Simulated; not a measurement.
# A defect in a wire: armchair graphene nanoribbon (N = 4, H edges), Si in place of one edge or surface C, part 4 of 4

Wanted: the relaxed defect and the transmission past it, beside the channels of the perfect wire.

DFT PBE, plane waves, PAW; relaxation of a wire's period (the session's first sound run).

So far. Step 2 (Relaxing the period): The cell's length comes to 4.324 Å with spin left out. Step 3 (The perfect wire): At the computed energy nearest the Fermi level there are 0 channels a spin; the gap is 2.46 eV.

## 4. Relaxation of the scattering region (continued)

Level of this step: DFT PBE, plane waves, PAW; relaxation of a junction in a wire, ends held.

The steps of the relaxation:

| step | energy less that of the first step (eV) | largest force component (eV/Å) |
| --- | --- | --- |
| 1 | 0.0000 | 16.6262 |
| 2 | -3.7194 | 7.0148 |
| 3 | -5.1090 | 1.7818 |
| 4 | -5.5543 | 0.6387 |
| 5 | -5.7680 | 0.4514 |
| 6 | -5.9095 | 0.1983 |
| 7 | -5.9465 | 0.3181 |
| 8 | -5.9590 | 0.1623 |
| 9 | -5.9748 | 0.1050 |
| 10 | -5.9882 | 0.1459 |
| 11 | -5.9954 | 0.1206 |
| 12 | -6.0000 | 0.1111 |
| 13 | -6.0062 | 0.0672 |
| 14 | -6.0062 | 0.0672 |
| 15 | -6.0123 | 0.0516 |
| 16 | -6.0153 | 0.0894 |
| 17 | -6.0169 | 0.0687 |

The atoms that moved most (Å):

| atom | dx | dy | dz | length |
| --- | --- | --- | --- | --- |
| H48 | 0.669 | 1.527 | 0.214 | 1.681 |
| H41 | -0.011 | 1.390 | -0.490 | 1.473 |
| C44 | 0.172 | 1.076 | -0.306 | 1.132 |
| Si46 | 0.401 | 0.556 | 0.038 | 0.687 |
| C40 | 0.127 | 0.650 | -0.088 | 0.668 |
| C50 | 0.091 | 0.520 | 0.092 | 0.536 |
| C43 | 0.167 | 0.475 | -0.017 | 0.504 |
| C45 | 0.152 | 0.419 | -0.003 | 0.446 |

This step gave:

```yaml
energy_at_zero_smearing: -14876.1690 eV
```

The largest force component on a free atom ends at 0.069 eV/Å, under the limit of 0.07. Si ends nearest to H at 1.48 Å, C at 1.73 Å and C at 1.80 Å. 4 atoms of the wire itself, hydrogen apart, moved by over 0.45 Å, up to 1.13 Å.

## 5. Transmission

This step: DFT PBE, plane waves, PAW; transmission of a junction in a wire.

The cell is now read as a scatterer between two semi-infinite leads, named by two sites one period apart. The scattering states in its self-consistent potential are matched to the leads' states at each energy. One point across is taken, as for a wire in vacuum.

Contents of input.yaml:

```yaml
crystal:
  lattice:
    - [12.543, 0.0, 0.0]
    - [0.0, 7.0, 0.0]
    - [0.0, 0.0, 30.2674500853]
  atoms:
    - { symbol: C, position: [0.354757898, 0.5, 0.001179639] }
    - { symbol: C, position: [0.548978842, 0.5, 0.999903585] }
    - { symbol: C, position: [0.354757898, 0.5, 0.046439409] }
    - { symbol: C, position: [0.548978842, 0.5, 0.047715463] }
    - { symbol: H, position: [0.721727157, 0.5, 0.055671512] }
    - { symbol: H, position: [0.27823797, 0.5, 0.063376107] }
    - { symbol: C, position: [0.450986285, 0.5, 0.071332156] }
    - { symbol: C, position: [0.645207229, 0.5, 0.07260821] }
    - { symbol: C, position: [0.450986285, 0.5, 0.119144034] }
    - { symbol: C, position: [0.645207229, 0.5, 0.11786798] }
    - { symbol: H, position: [0.27823797, 0.5, 0.127100083] }
    - { symbol: H, position: [0.721727157, 0.5, 0.134804679] }
    - { symbol: C, position: [0.354757898, 0.5, 0.144036782] }
    - { symbol: C, position: [0.548978842, 0.5, 0.142760728] }
    - { symbol: C, position: [0.354757898, 0.5, 0.189296552] }
    - { symbol: C, position: [0.548978842, 0.5, 0.190572605] }
    - { symbol: H, position: [0.721727157, 0.5, 0.198528655] }
    - { symbol: H, position: [0.27823797, 0.5, 0.20623325] }
    - { symbol: C, position: [0.450986285, 0.5, 0.214189299] }
    - { symbol: C, position: [0.645207229, 0.5, 0.215465353] }
    - { symbol: C, position: [0.450986285, 0.5, 0.262001177] }
    - { symbol: C, position: [0.645207229, 0.5, 0.260725123] }
    - { symbol: H, position: [0.27823797, 0.5, 0.269957226] }
    - { symbol: H, position: [0.721727157, 0.5, 0.277661821] }
    - { symbol: C, position: [0.3548424403, 0.503346028, 0.2869676446] }
    - { symbol: C, position: [0.5489767444, 0.5017929532, 0.2853042291] }
    - { symbol: C, position: [0.3556279589, 0.5137202501, 0.3322138464] }
    - { symbol: C, position: [0.5499341964, 0.5111730473, 0.3327807142] }
    - { symbol: H, position: [0.7229185736, 0.4901849578, 0.3396655346] }
    - { symbol: H, position: [0.2795364311, 0.5186629471, 0.3495673309] }
    - { symbol: C, position: [0.4525795647, 0.5213479302, 0.3565870605] }
    - { symbol: C, position: [0.6474373813, 0.5117166262, 0.356729497] }
    - { symbol: C, position: [0.4546549036, 0.5410234377, 0.404057007] }
    - { symbol: C, position: [0.6491780047, 0.5370387806, 0.4014649525] }
    - { symbol: H, position: [0.2825546113, 0.5299766435, 0.4149536757] }
    - { symbol: H, position: [0.7257683825, 0.5322324488, 0.4185397996] }
    - { symbol: C, position: [0.3609262138, 0.5413169711, 0.4303329506] }
    - { symbol: C, position: [0.5537201558, 0.5598440602, 0.4262110769] }
    - { symbol: C, position: [0.3667518263, 0.5481894135, 0.4755640082] }
    - { symbol: C, position: [0.5591262545, 0.5929136585, 0.4733954709] }
    - { symbol: H, position: [0.7208712924, 0.6985260074, 0.4680668469] }
    - { symbol: H, position: [0.2917913138, 0.5398166985, 0.4935966457] }
    - { symbol: C, position: [0.464277269, 0.5678717692, 0.4993431355] }
    - { symbol: C, position: [0.6589166636, 0.6537102413, 0.491058288] }
    - { symbol: C, position: [0.463097115, 0.5598744238, 0.5476075774] }
    - { symbol: Si, position: [0.6772050693, 0.6508272874, 0.5476850096] }
    - { symbol: H, position: [0.2909907976, 0.5146330014, 0.5529349115] }
    - { symbol: H, position: [0.7750534309, 0.7181555898, 0.5704358929] }
    - { symbol: C, position: [0.3655180371, 0.5282079536, 0.5710549767] }
    - { symbol: C, position: [0.5562044674, 0.5742825123, 0.5743680267] }
    - { symbol: C, position: [0.3603413294, 0.5133156906, 0.6162411659] }
    - { symbol: C, position: [0.551957893, 0.5416880843, 0.6210123338] }
    - { symbol: H, position: [0.7244400385, 0.5325886215, 0.6284361155] }
    - { symbol: H, position: [0.2823769875, 0.4916775682, 0.6314018116] }
    - { symbol: C, position: [0.4531280647, 0.5188631854, 0.6431224053] }
    - { symbol: C, position: [0.6480227313, 0.5280631659, 0.6457061163] }
    - { symbol: C, position: [0.4512108552, 0.503775624, 0.690659746] }
    - { symbol: C, position: [0.6467357604, 0.5056303281, 0.6904605887] }
    - { symbol: H, position: [0.2784090565, 0.5019000785, 0.6982356041] }
    - { symbol: H, position: [0.7223191555, 0.4942658696, 0.7079242676] }
    - { symbol: C, position: [0.354757898, 0.5, 0.715465353] }
    - { symbol: C, position: [0.548978842, 0.5, 0.714189299] }
    - { symbol: C, position: [0.354757898, 0.5, 0.760725123] }
    - { symbol: C, position: [0.548978842, 0.5, 0.762001177] }
    - { symbol: H, position: [0.721727157, 0.5, 0.769957226] }
    - { symbol: H, position: [0.27823797, 0.5, 0.777661821] }
    - { symbol: C, position: [0.450986285, 0.5, 0.785617871] }
    - { symbol: C, position: [0.645207229, 0.5, 0.786893925] }
    - { symbol: C, position: [0.450986285, 0.5, 0.833429748] }
    - { symbol: C, position: [0.645207229, 0.5, 0.832153694] }
    - { symbol: H, position: [0.27823797, 0.5, 0.841385798] }
    - { symbol: H, position: [0.721727157, 0.5, 0.849090393] }
    - { symbol: C, position: [0.354757898, 0.5, 0.858322496] }
    - { symbol: C, position: [0.548978842, 0.5, 0.857046442] }
    - { symbol: C, position: [0.354757898, 0.5, 0.903582266] }
    - { symbol: C, position: [0.548978842, 0.5, 0.90485832] }
    - { symbol: H, position: [0.721727157, 0.5, 0.912814369] }
    - { symbol: H, position: [0.27823797, 0.5, 0.920518964] }
    - { symbol: C, position: [0.450986285, 0.5, 0.928475014] }
    - { symbol: C, position: [0.645207229, 0.5, 0.929751067] }
    - { symbol: C, position: [0.450986285, 0.5, 0.976286891] }
    - { symbol: C, position: [0.645207229, 0.5, 0.975010837] }
    - { symbol: H, position: [0.27823797, 0.5, 0.984242941] }
    - { symbol: H, position: [0.721727157, 0.5, 0.991947536] }
kpoints:
  mp_grid: { grid: [1, 1, 3] }
scf:
  occupations: { method: fermi_dirac, width: 0.05 }
hamiltonian:
  xc: pbe
output:
  transmission:
    e_range: [-1.5, 1.5]
    de: 0.05
    kmesh: [1, 1]
    reduced_basis: true
    leads: [[72, 0]]
  dos: { projected: true, e_range: [-4, 3] }
  write_potential: true
  write_density: true
  volumetric_format: npy
  elf: true
basis:
  ecutwfc: "340 eV"
```

Command:

```console
> dft run input.yaml --threads 8 --pin off --max-ram 16384MiB --backend cpu --events-out ev --progress --plain --runs-dir out
```

Numbers of over 12 decimals in the logs are rounded to 6 here.

The program printed:

```text
[...]
Crystal: 84 atoms, lattice volume = 2657.512 Å³
Basis set: ecut = 340 eV, 37915 PW (Γ)
Bands: 210, of which v1, the nominal top of the filled ones, is band 126 counted from 1 (125 counted from 0)
Symmetry: 1 space group operations
[...]
k-points: 2 of 3 (time reversal used)
[...]
SCF iter   1: F=—  HF=-14876.196069 eV  |F-HF|=—  |Δ(HF+E_count)|=         —  Δρ=2.94e-3  dr2=3.72e-1  ethr=1.77e-3  ⟨swp⟩=6.0  Hψ=1943  notcnv=0  defer=101
[...]
SCF iter  10: F=-14876.168328 eV  HF=-14876.168328 eV  |F-HF|=2.97e-9  |Δ(HF+E_count)|=   7.40e-8  Δρ=7.60e-7  dr2=1.24e-8  ethr=3.97e-11  ⟨swp⟩=27.5  Hψ=3776  notcnv=0
SCF 1 converged in 10 iterations: F = -14876.168328 eV  dr2 = 1.24e-8
[...]
transmission: 8 of 55 steps passed
transmission: 11 of 55 steps passed
[...]
transmission: 55 of 55 steps passed
WARN: The output density's exchange-correlation potential varies sharply where the density is thin. Do not read a vacuum level from v_tot or v_xc, or from such a field of the output density. On a cell that repeats whose density bears no net charge and no dipole along the vacuum's axis use v_es (v_loc + v_h of the components); under efield.dipole_correction with no amplitude use v_es + v_field, which holds any externa [...]
SCF converged after 10 iterations
Free energy (F): -14876.168328 eV
[...]
Internal energy: -14876.168328 eV  (E = F + TS)
E sigma→0 (E₀):  -14876.168328 eV
Fermi energy:    -1.477623 eV
[...]
--- Band table (eV) ---
  k-point 0: bands = [... 122 lower, -3.0430, -2.9696, -2.8780, -2.5825, -0.3924, -0.3061, -0.2016, -0.1308, ... 80 higher]
  k-point 1: bands = [... 122 lower, -3.1113, -3.0334, -2.8684, -2.5872, -0.3132, -0.2853, -0.2112, -0.0945, ... 80 higher]
--- Transmission ---
  basis      : 625 plane waves across, 55 finite elements along
  points     : 1, standing for a mesh of 1 x 1
[...]
crystal 0  : C8H4, at the sites [72, 0], period 4.3239 Å, over 17.30 Å; its Hamiltonian steps by up to 117.0 meV: too much for a lead, lay more layers or, if its atoms are ordered, name the step of that order
[...]
channels       : 0.000000e0 a spin
[...]
slowest decay  : 0.1642 /Å at (0.0000, 0.0000)
  junction   : crystal 0 to crystal 0, 0.34 to 26.29 Å
    transmission   : 0.000000e0 a spin
[...]
```

The job ended after 3.4 min (8 threads of Arm Neoverse V1, shared host; peak memory 7.2 GiB).

Numbers from this step:

```
transmission at the energy nearest the Fermi level, one spin    : 0
step of the lead's Hamiltonian                                  : 117 meV
slowest decay in the lead at the energy nearest the Fermi level : 0.1642 Å⁻¹
```

Table of transmission, one spin by energy, zero at the Fermi level:

| energy (eV) | transmission, one spin |
| --- | --- |
| -1.50 | 0.00109 |
| -1.35 | 0 |
| -1.20 | 0 |
| -1.05 | 0 |
| -0.95 | 0 |
| -0.80 | 0 |
| -0.65 | 0 |
| -0.50 | 0 |
| -0.35 | 0 |
| -0.20 | 0 |
| -0.05 | 0 |
| 0.00 | 0 |
| 0.05 | 0 |
| 0.20 | 0 |
| 0.35 | 0 |
| 0.50 | 0 |
| 0.65 | 0 |
| 0.80 | 0 |
| 0.95 | 0 |
| 1.05 | 0 |
| 1.20 | 0.717 |
| 1.35 | 1.19 |
| 1.50 | 1.59 |

Table of open channels of the lead, one spin by energy, zero at the Fermi level:

| energy (eV) | open channels of the lead, one spin |
| --- | --- |
| -1.50 | 1 |
| -1.35 | 0 |
| -1.20 | 0 |
| -1.05 | 0 |
| -0.95 | 0 |
| -0.80 | 0 |
| -0.65 | 0 |
| -0.50 | 0 |
| -0.35 | 0 |
| -0.20 | 0 |
| -0.05 | 0 |
| 0.00 | 0 |
| 0.05 | 0 |
| 0.20 | 0 |
| 0.35 | 0 |
| 0.50 | 0 |
| 0.65 | 0 |
| 0.80 | 0 |
| 0.95 | 0 |
| 1.05 | 0 |
| 1.20 | 1 |
| 1.35 | 2 |
| 1.50 | 2 |

Projected DOS an atom over height of the atomic layer and energy from the Fermi level.  broadened by a Gaussian of 0.15 eV, since few k-points sample the long cell.

Ten even steps from '_' (0.000 states/eV) to '@' (0.486 states/eV), each cell a mean:
```
%%==============--==--------==%%==--====================::
==::::::..::........::::----++@@++++========----------::..
____________________________........__..__________________
__________________________________________________________
__________________________________________________________
__________________________________________________________
__________________________________________________________
__________________________________________________________
__________________________________________________________
________________________..__::::__________________________
..__..__............::..++::****....______________________
**--------------::--::::--..----........::..::::--::----..
++----------====--==::--::..::::::..--::==----==--==----..
==--::::::::::::----::--....::::--..------==::--::::--::::
--::::::::::..::::::::--....::..--::::--..--::::--::::::..
==::::::::::..::::..::::..::::::--::::--....::::::::::::..
::::..::::..::::....::::..::::::--::..::....::::..::::::..
::..::::..::::::..::::....::::..--::..::::....::::..::::..
==::::::----::..::--::..::----::----....--::....::::::::::
----------------==--::--++****++##==--::------::::------::
++========++++++======++****##**@@**++----======--====++==
++--------==--======++**##++++==**====--::----++======----
```
Columns: height of the atomic layer (Å) from 0.0357 to 30.1 (not evenly spaced); rows upwards: energy from the Fermi level (eV) from -3.98 to 1.47.

Valence density in the ca plane at fractional y = 0.514, with atoms of C and H within 0.2 Å of it. It is the smooth field of the valence electrons, not physical close to the nuclei.

Ten even steps from '0' (0.0 e/Å³) to '9' (2.0 e/Å³), each cell a mean:
```
00000000000000000000000000000000000000000000
00000000000000000000000000000000000000000000
00000000000000000000000000000000000000000000
00000000000000000000000000000000000000000000
00000000000000000000000000000000000000000000
00000000000001100001100011000001100011000011
00000000000027521136610147421147410157311248
01111111100026876679510138865688310148865687
11110011211126999999510138999998310148999997
33100012443358853469843469743479743479643579
54210014666788621138998998411148998998311259
34532246543469742259865589632359855689522369
24665677421137987789521148987788421259877898
36753468632248987789521248977789421259877898
78521137887789632248876689522259866688522369
78520027988998410027999998310138999997310148
36620149632368410038743468510148643478410158
02210013200024200025310025310035210125300145
00000000000000000000000000000000000000000000
00000000000000000000000000000000000000000000
00000000000000000000000000000000000000000000
00000000000000000000000000000000000000000000
00000000000000000000000000000000000000000000
00000000000000000000000000000000000000000000
```
Columns run along c (16.0 Å, from fractional 0.47 to 1.00 of the cell), rows up along a (12.5 Å). Atoms in or near the plane, at fractional coordinates: C at (0.00, 0.55), H at (0.49, 0.29), H at (0.55, 0.29), C at (0.57, 0.37), C at (0.62, 0.36), C at (0.62, 0.55), H at (0.63, 0.72), H at (0.63, 0.28), C at (0.64, 0.45), C at (0.65, 0.65), C at (0.69, 0.45), C at (0.69, 0.65), H at (0.70, 0.28), H at (0.71, 0.72) and more.

Electrostatic potential energy in the ca plane at fractional y = 0.514, with atoms of C and H within 0.2 Å of it. With pseudopotentials it is smooth inside the atoms' cores, unlike the true potential.

Ten even steps from '0' (-68 eV) to '9' (2 eV), each cell a mean:
```
99999999999999999999999999999999999999999999
99999999999999999999999999999999999999999999
99999999999999999999999999999999999999999999
99999999999999999999999999999999999999999999
99999999999999999999999999999999999999999999
99998899999899998899999899998999998899999999
69984489997379984589996379984689986489999999
89997436743689997436743689996336633799999999
89997103510489997103500589995004401699999999
57865557865557865567865557865568866668888999
03510389996003510489996004500489986126866899
36753578886436743578886436743578876568988778
89987214621489986215621589986115611589997337
89987215621489986215621589986215622689987668
35743578987435743678986435633689987325622689
03510489997103500589996103500589997214622699
67875589996568875589996568865589996578987579
99998479985699997479985699997479996699998789
99999999999999999999999999999999999999999999
99999999999999999999999999999999999999999999
99999999999999999999999999999999999999999999
99999999999999999999999999999999999999999999
99999999999999999999999999999999999999999999
99999999999999999999999999999999999999999999
```
Columns run along c (16.0 Å, from fractional 0.00 to 0.53 of the cell; values clipped at the 3rd and 97th percentile), rows up along a (12.5 Å). Atoms in or near the plane, at fractional coordinates: C at (0.05, 0.35), C at (0.05, 0.55), H at (0.06, 0.72), H at (0.06, 0.28), C at (0.07, 0.45), C at (0.07, 0.65), C at (0.12, 0.45), C at (0.12, 0.65), H at (0.13, 0.28), H at (0.13, 0.72), C at (0.14, 0.35), C at (0.14, 0.55), C at (0.19, 0.35), C at (0.19, 0.55) and more.

ELF in the ca plane at fractional y = 0.514, with atoms of C and H within 0.2 Å of it. It is the smooth field of the valence electrons, not physical close to the nuclei.

Ten even steps from '0' (0.00 × 1e-1) to '9' (9.97 × 1e-1), each cell a mean:
```
00000000000000000000000000000000000000000000
00000000000000000000000000000000000000000000
00000000000000000000000000000000000000000000
10001100001210000000001110000100000110001100
61026730016861000012223320015740004761026740
94059971049995001235555531069982028994069971
96179984259995013567776531179994249996179983
84048856756872014677766651048855756883058856
62026516842652136654447874126525841552036416
75557864457865666631026876657874457865557865
16851551025536866751026656852552025416941551
55656874347865447865557875556874347855656863
62126626853652015547863651026536853652136536
63136636864763247865657863237636853662136636
55755874237745864762137636845863347755756863
15851562026635864772047636833651036416832651
85558996159995348995179984469993079985568994
94139996159994028995179971169993189983159995
71017994028982005872038840039971069961028982
20002541003530000220002200004520015520003530
00000000000000000000000000000000000000000000
00000000000000000000000000000000000000000000
00000000000000000000000000000000000000000000
00000000000000000000000000000000000000000000
```
Columns run along c (16.0 Å, from fractional 0.28 to 0.81 of the cell), rows up along a (12.5 Å). Atoms in or near the plane, at fractional coordinates: C at (0.29, 0.35), C at (0.29, 0.55), C at (0.33, 0.36), C at (0.33, 0.55), H at (0.34, 0.72), H at (0.35, 0.28), C at (0.36, 0.45), C at (0.36, 0.65), C at (0.40, 0.45), C at (0.40, 0.65), H at (0.41, 0.28), H at (0.42, 0.73), C at (0.43, 0.36), H at (0.49, 0.29) and more.

The transmission at the computed energy nearest the Fermi level is 0, with 0 channels a spin open in the lead. The lead's Hamiltonian steps by 117.0 meV, which the program calls too much for a lead.

## 6. What came out

What this shows: Summed over the computed window, 52 % of the lead's open channels pass the defect. The undoped leads have a gap, so the conductance at their level is exponentially small; the transmission in the bands is what a gate or doping would reach. Transport is coherent and elastic here: the atoms are frozen, so scattering by vibrations plays no part. With Si in place of one edge or surface C several atoms of the wire itself moved far in the relaxation, so the changed stretch between the held leads may scatter as well as the defect. The free region is short: held atoms still bear up to 0.5 eV/Å after a relaxation. In 1 run the program finds the step of the lead's Hamiltonian too large, so longer leads may change the transmission. A cutoff under the files' recommended one was taken to save time; its effect on T(E) was not tested here.

[Logs are printed without paths, hosts, clocks, repeated set-up lines and the standing remarks that a program may print on its own settings, such as how far it seeks lower states.]

[Hosts, paths, dates, database ids (printed as entryN), source tags and the programs' standing remarks are cut or masked in the printed files.]
